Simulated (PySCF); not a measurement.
C₂H₃O₂ (SMILES O=CC=[OH+]), charge +1, singlet, geometry from GFN2-xTB, atoms displaced at random by about 0.05 Å a coordinate; B3LYP/STO-3G (PySCF).

Here is a job for PySCF.
```python
from pyscf import gto, scf, dft
from pyscf.geomopt import geometric_solver

mol = gto.Mole()
mol.atom = '''
    C     0.024231    0.680090    0.065228
    C    -0.008518   -0.837591   -0.071517
    O     0.906612    1.428751    0.150386
    H    -0.957541    1.302611    0.048387
    O    -1.134089   -1.375993   -0.036404
    H     0.903259   -1.253851   -0.075331
    H     1.887422    0.989506    0.177113
'''
mol.basis = 'sto-3g'
mol.charge = 1
mol.spin = 0
mol.verbose = 3
mol.build()

def method(m):
    mf = dft.RKS(m)
    mf.xc = 'b3lyp'
    return mf

conv, mol_eq = geometric_solver.kernel(method(mol), maxsteps=100, convergence_set='GAU_VERYTIGHT')
print('optimisation converged:', conv)
print(mol_eq.tostring(format='xyz'))
mf = method(mol_eq)
mf.kernel()
```

Question: Predict the main parts of the log of this PySCF run.

Answer: 
```
Custom engine selected.
Bonds will be generated from interatomic distances less than 1.20 times sum of covalent radii
21 internal coordinates being used (instead of 21 Cartesians)
Internal coordinate system (atoms numbered from 1):
Distance 1-2
Distance 1-3
Distance 1-4
Distance 2-5
Distance 2-6
Distance 3-7
Angle 2-1-4
Angle 3-1-4
Angle 1-2-6
Angle 5-2-6
Angle 1-3-7
Out-of-Plane 1-2-3-4
Out-of-Plane 2-1-5-6
Dihedral 3-1-2-5
Dihedral 3-1-2-6
Dihedral 4-1-2-5
Dihedral 4-1-2-6
Dihedral 2-1-3-7
Dihedral 4-1-3-7
Translation-X 1-7
Translation-Y 1-7
Translation-Z 1-7
Rotation-A 1-7
Rotation-B 1-7
Rotation-C 1-7
<class 'geometric.internal.Distance'> : 6
<class 'geometric.internal.Angle'> : 5
<class 'geometric.internal.OutOfPlane'> : 2
<class 'geometric.internal.Dihedral'> : 6
<class 'geometric.internal.TranslationX'> : 1
<class 'geometric.internal.TranslationY'> : 1
<class 'geometric.internal.TranslationZ'> : 1
<class 'geometric.internal.RotationA'> : 1
<class 'geometric.internal.RotationB'> : 1
<class 'geometric.internal.RotationC'> : 1
> ===== Optimization Info: ====
> Job type: Energy minimization
> Maximum number of optimization cycles: 100
> Initial / maximum trust radius (Angstrom): 0.100 / 0.300
> Convergence Criteria:
> Will converge when all 5 criteria are reached:
>  |Delta-E| < 1.00e-06
>  RMS-Grad  < 1.00e-06
>  Max-Grad  < 2.00e-06
>  RMS-Disp  < 4.00e-06
>  Max-Disp  < 6.00e-06
> === End Optimization Info ===

Geometry optimization cycle 1
Cartesian coordinates (Angstrom)
 Atom        New coordinates             dX        dY        dZ
   C   0.024231   0.680090   0.065228   -0.000000  0.000000  0.000000
   C  -0.008518  -0.837591  -0.071517    0.000000  0.000000  0.000000
   O   0.906612   1.428751   0.150386    0.000000  0.000000  0.000000
   H  -0.957541   1.302611   0.048387    0.000000  0.000000 -0.000000
   O  -1.134089  -1.375993  -0.036404    0.000000  0.000000  0.000000
   H   0.903259  -1.253851  -0.075331    0.000000  0.000000  0.000000
   H   1.887422   0.989506   0.177113    0.000000  0.000000  0.000000

WARN: Mole.unit (angstrom) is changed to Bohr

converged SCF energy = -225.037621504919
--------------- RKS_Scanner gradients ---------------
         x                y                z
0 C     0.2629398508     0.1261013172     0.0282294270
1 C     0.0891389728    -0.0413869853    -0.0119813055
2 O    -0.2805780074    -0.1695030337    -0.0268766200
3 H    -0.0049702877     0.0267130324    -0.0003910727
4 O     0.0170331643     0.0162245392     0.0041585824
5 H    -0.1059911241     0.0571245058     0.0053142171
6 H     0.0224785154    -0.0152714186     0.0015083102
----------------------------------------------
cycle 1: E = -225.037621505  dE = -225.038  norm(grad) = 0.469458
Step    0 : Gradient = 1.774e-01/3.289e-01 (rms/max) Energy = -225.0376215049
[...]
Geometry optimization cycle 2
Cartesian coordinates (Angstrom)
 Atom        New coordinates             dX        dY        dZ
   C  -0.066202   0.749595   0.068043   -0.090433  0.069505  0.002815
   C  -0.050288  -0.807570  -0.053505   -0.041770  0.030021  0.018012
   O   1.011106   1.433533   0.150394    0.104494  0.004782  0.000008
   H  -1.039530   1.341234   0.047139   -0.081989  0.038623 -0.001248
   O  -1.124608  -1.466267  -0.052375    0.009481 -0.090274 -0.015971
   H   0.973896  -1.223968  -0.069310    0.070637  0.029883  0.006021
   H   1.916019   0.906929   0.168216    0.028597 -0.082577 -0.008897
converged SCF energy = -225.092411183548
--------------- RKS_Scanner gradients ---------------
         x                y                z
0 C     0.0354192667     0.0303112761     0.0084893381
1 C     0.0162099974     0.0018898672    -0.0069416334
2 O    -0.0411892815    -0.0422785167    -0.0059861836
3 H    -0.0087296922     0.0019353731    -0.0016737459
4 O    -0.0018706792    -0.0030066449     0.0023022448
5 H    -0.0123293310     0.0065922241     0.0023623697
6 H     0.0124481483     0.0045596171     0.0014827768
[...]
Step   91 : Displace = 4.137e-07/6.520e-07 (rms/max) Trust = 4.000e-07 (-) Grad = 8.135e-06/1.211e-05 (rms/max) E (change) = -225.0967168294 (+3.996e-11) Quality = -0.894
converged SCF energy = -225.096716829256
Step   92 : Displace = 4.136e-07/6.520e-07 (rms/max) Trust = 4.000e-07 (=) Grad = 8.163e-06/1.211e-05 (rms/max) E (change) = -225.0967168293 (+1.110e-10) Quality = -2.483
converged SCF energy = -225.096716829287
Step   93 : Displace = 4.067e-07/6.410e-07 (rms/max) Trust = 4.000e-07 (=) Grad = 8.131e-06/1.210e-05 (rms/max) E (change) = -225.0967168293 (-3.112e-11) Quality = 0.708
converged SCF energy = -225.096716829247
Step   94 : Displace = 4.135e-07/6.518e-07 (rms/max) Trust = 4.000e-07 (=) Grad = 8.129e-06/1.210e-05 (rms/max) E (change) = -225.0967168292 (+3.965e-11) Quality = -0.888
converged SCF energy = -225.096716829206
Step   95 : Displace = 4.134e-07/6.518e-07 (rms/max) Trust = 4.000e-07 (=) Grad = 8.127e-06/1.210e-05 (rms/max) E (change) = -225.0967168292 (+4.115e-11) Quality = -0.922
converged SCF energy = -225.09671682913
Step   96 : Displace = 4.134e-07/6.517e-07 (rms/max) Trust = 4.000e-07 (=) Grad = 8.153e-06/1.212e-05 (rms/max) E (change) = -225.0967168291 (+7.563e-11) Quality = -1.694
converged SCF energy = -225.096716827905
Step   97 : Displace = 4.077e-07/6.427e-07 (rms/max) Trust = 4.000e-07 (=) Grad = 8.764e-06/1.268e-05 (rms/max) E (change) = -225.0967168279 (+1.225e-09) Quality = -27.829
converged SCF energy = -225.096716829101
[...]
4 O     0.0000125646    -0.0000094347     0.0000112145
5 H     0.0000032577     0.0000003469    -0.0000011938
6 H     0.0000018491     0.0000006253     0.0000048571
----------------------------------------------
cycle 99: E = -225.096716829  dE = -1.19564e-09  norm(grad) = 3.8622e-05
Step   98 : Displace = 3.952e-07/6.751e-07 (rms/max) Trust = 4.000e-07 (=) Grad = 8.122e-06/1.209e-05 (rms/max) E (change) = -225.0967168291 (-1.196e-09) Quality = 28.486
[...]
Geometry optimization cycle 100
Cartesian coordinates (Angstrom)
 Atom        New coordinates             dX        dY        dZ
   C  -0.050834   0.731557   0.054204    0.000000  0.000000  0.000000
   C  -0.050798  -0.832109  -0.050295   -0.000000  0.000000 -0.000000
   O   1.016700   1.503065   0.141784    0.000000 -0.000000  0.000000
   H  -1.022054   1.303333   0.058212    0.000000  0.000000  0.000000
   O  -1.158854  -1.424620  -0.131986   -0.000000  0.000000 -0.000002
   H   0.966388  -1.309235  -0.044231   -0.000000 -0.000000  0.000001
   H   1.884992   0.929556   0.134066    0.000000 -0.000000  0.000000
converged SCF energy = -225.09671682905
--------------- RKS_Scanner gradients ---------------
         x                y                z
0 C    -0.0000016577    -0.0000005603     0.0000031945
1 C     0.0000067414    -0.0000006642     0.0000114768
2 O    -0.0000092641     0.0000057305     0.0000276451
3 H     0.0000015083    -0.0000009441     0.0000015317
4 O     0.0000125591    -0.0000094340     0.0000112113
5 H     0.0000032612     0.0000003476    -0.0000011884
6 H     0.0000018413     0.0000006212     0.0000048563
----------------------------------------------
cycle 100: E = -225.096716829  dE = 5.11591e-11  norm(grad) = 3.86167e-05
Step   99 : Displace = 5.221e-07/8.232e-07 (rms/max) Trust = 5.657e-07 (+) Grad = 8.120e-06/1.209e-05 (rms/max) E (change) = -225.0967168290 (+5.116e-11) Quality = -0.909
[...]
Geometry optimization cycle 101
Cartesian coordinates (Angstrom)
 Atom        New coordinates             dX        dY        dZ
   C  -0.050834   0.731557   0.054204    0.000000  0.000000  0.000000
   C  -0.050798  -0.832109  -0.050296   -0.000000  0.000000 -0.000000
   O   1.016700   1.503065   0.141784    0.000000 -0.000000  0.000000
   H  -1.022054   1.303333   0.058212    0.000000  0.000000  0.000000
   O  -1.158854  -1.424620  -0.131987   -0.000000  0.000000 -0.000001
   H   0.966388  -1.309235  -0.044230   -0.000000 -0.000000  0.000001
   H   1.884992   0.929556   0.134066    0.000000 -0.000000  0.000000
converged SCF energy = -225.096716829013
--------------- RKS_Scanner gradients ---------------
         x                y                z
0 C    -0.0000018572    -0.0000006651     0.0000031801
1 C     0.0000067547    -0.0000005827     0.0000114804
2 O    -0.0000092565     0.0000056585     0.0000276384
3 H     0.0000015910    -0.0000009562     0.0000015368
4 O     0.0000126616    -0.0000093693     0.0000112182
5 H     0.0000032025     0.0000003508    -0.0000011871
6 H     0.0000018930     0.0000006597     0.0000048605
----------------------------------------------
cycle 101: E = -225.096716829  dE = 3.68345e-11  norm(grad) = 3.86334e-05
Step  100 : Displace = 3.691e-07/5.820e-07 (rms/max) Trust = 4.000e-07 (-) Grad = 8.119e-06/1.209e-05 (rms/max) E (change) = -225.0967168290 (+3.683e-11) Quality = -0.926
[...]
Maximum iterations reached (100); increase --maxiter for more
Geometry optimization failed to converge in 100 iterations
optimisation converged: False
7
XYZ from PySCF
C          -0.05083381        0.73155671        0.05420437
C          -0.05079841       -0.83210923       -0.05029560
O           1.01669977        1.50306508        0.14178445
H          -1.02205372        1.30333308        0.05821193
O          -1.15885392       -1.42461988       -0.13198735
H           0.96638751       -1.30923522       -0.04423001
H           1.88499245        0.92955551        0.13406586
converged SCF energy = -225.096716829011
```

Convergence was not reached.
